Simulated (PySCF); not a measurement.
Gas-phase reaction: 4 HSiNH₂ ⇌ N₂ + 2 Si₂N + 6 H₂

Energies from PySCF (xtb for GFN2), thermal terms from the rigid-rotor harmonic-oscillator model, ideal gas at 1 bar. † marks an energy on the PBE0/def2-TZVP geometry and frequencies; other levels use their own. 6-31G* has spherical d functions here. Open shells (unrestricted): Si₂N (multiplicity 2); the rest are closed-shell singlets. GFN2 has no spin-polarisation term. Spin-orbit splitting is ignored; it lowers the true energy and changes the entropy of Si₂N. B3LYP is the form with VWN-RPA correlation. HSiNH₂: computed as isolated molecules; such fragments, hydroxides, amides, oligomers or adducts are transient or little studied in the gas.

```json
[
 {"level": "B3LYP/6-31G*", "ΔH°(298 K), kJ": "…"},
 {"level": "B3LYP/def2-TZVP†", "ΔH°(298 K), kJ": "311"},
 {"level": "GFN2-xTB", "ΔH°(298 K), kJ": "660"},
 {"level": "M06-2X/def2-TZVP†", "ΔH°(298 K), kJ": "335"},
 {"level": "PBE0/def2-QZVP†", "ΔH°(298 K), kJ": "…"},
 {"level": "PBE0/def2-SVP†", "ΔH°(298 K), kJ": "440"},
 {"level": "PBE0/def2-TZVP", "ΔH°(298 K), kJ": "400"},
 {"level": "LDA/def2-TZVP†", "ΔH°(298 K), kJ": "…"},
 {"level": "ωB97M-V/def2-TZVP†", "ΔH°(298 K), kJ": "…"},
 {"level": "ωB97X-V/def2-TZVP†", "ΔH°(298 K), kJ": "412"}
]
```

### Question
Some entries are withheld; supply them.

### Answer

- B3LYP/6-31G*, ΔH°(298 K), kJ: 273
- PBE0/def2-QZVP†, ΔH°(298 K), kJ: 416
- LDA/def2-TZVP†, ΔH°(298 K), kJ: 528
- ωB97M-V/def2-TZVP†, ΔH°(298 K), kJ: 383
